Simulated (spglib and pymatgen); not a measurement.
## TaSe₂ in P-6m2

Space group P-6m2 (No. 187); a = b = 3.4743 Å, c = 26.9010 Å, α = β = 90.00°, γ = 120.00°

```csv
atom,site,symmetry,x,y,z
Ta,2i,3m.,0.6667,0.3333,0.2488
Ta,1c,-6m2,0.3333,0.6667,0.0000
Ta,1f,-6m2,0.6667,0.3333,0.5000
Se,2g,3m.,0.0000,0.0000,0.3106
Se,2h,3m.,0.3333,0.6667,0.4381
Se,2g,3m.,0.0000,0.0000,0.1868
Se,2i,3m.,0.6667,0.3333,0.0618
```

**Question.** How many optical modes are there at Γ, of which symmetry, and which show in IR and Raman spectra?

**Answer.** Point group -6m2, 12 atoms in the primitive cell, 36 modes. Γ = 5A1' + 7E' + 7A2'' + 5E''. Acoustic: E' + A2''. IR active: 6E' + 6A2''. Raman active: 5A1' + 6E' + 5E''. Silent: none. (Labels as in phonopy's character tables, standard setting.)

Structure: Materials Project mp-637232, relaxed with DFT. Analysis: spglib and pymatgen, 0.01 Å.
